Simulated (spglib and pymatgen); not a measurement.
Here is the system:

```
CELL_PARAMETERS angstrom
     10.44489    -1.74428     0.00000
     10.44489     1.74428     0.00000
     -5.27101     0.00000    18.99905
ATOMIC_POSITIONS crystal
  Nb 0.92110 0.92110 0.09300
  Nb 0.07890 0.07890 0.90700
  Nb 0.67030 0.67030 0.81030
  Nb 0.32970 0.32970 0.18970
  Nb 0.73210 0.73210 0.28050
  Nb 0.26790 0.26790 0.71950
  Nb 0.84500 0.84500 0.55560
  Nb 0.15500 0.15500 0.44440
  Pt 0.50000 0.50000 0.00000
  Se 0.55780 0.55780 0.39270
  Se 0.44220 0.44220 0.60730
  Se 0.60000 0.60000 0.51560
  Se 0.40000 0.40000 0.48440
  Se 0.85530 0.85530 0.69620
  Se 0.14470 0.14470 0.30380
  Se 0.61880 0.61880 0.00840
  Se 0.38120 0.38120 0.99160
  Se 0.79760 0.79760 0.82280
  Se 0.20240 0.20240 0.17720
  Se 0.74570 0.74570 0.42850
  Se 0.25430 0.25430 0.57150
  Se 0.67050 0.67050 0.67750
  Se 0.32950 0.32950 0.32250
  Se 0.51770 0.51770 0.12870
  Se 0.48230 0.48230 0.87130
  Se 0.79540 0.79540 0.08780
  Se 0.20460 0.20460 0.91220
  Se 0.92690 0.92690 0.22780
  Se 0.07310 0.07310 0.77220
```

Determine the space group and list the independent atoms.

Monoclinic, point group 2/m, Pearson symbol mS58; the primitive cell holds 29 atoms. Sites, in one of the equivalent choices of origin:

Space group C2/m (No. 12); a = 20.890 Å, b = 3.489 Å, c = 19.717 Å, α = 90.00°, β = 105.51°, γ = 90.00°

```tsv
atom	site	symmetry	x	y	z
Nb	4i	m	0.0789	0.0000	0.9070
Nb	4i	m	0.3297	0.0000	0.1897
Nb	4i	m	0.2679	0.0000	0.7195
Nb	4i	m	0.1550	0.0000	0.4444
Pt	2b	2/m	0.0000	0.5000	0.0000
Se	4i	m	0.0578	0.5000	0.3927
Se	4i	m	0.4000	0.0000	0.4844
Se	4i	m	0.1447	0.0000	0.3038
Se	4i	m	0.1188	0.5000	0.0084
Se	4i	m	0.2024	0.0000	0.1772
Se	4i	m	0.2543	0.0000	0.5715
Se	4i	m	0.3295	0.0000	0.3225
Se	4i	m	0.0177	0.5000	0.1287
Se	4i	m	0.2954	0.5000	0.0878
Se	4i	m	0.0731	0.0000	0.7722
```

Structure: Materials Project mp-1192941, relaxed with DFT. Analysis: spglib and pymatgen, 0.01 Å.
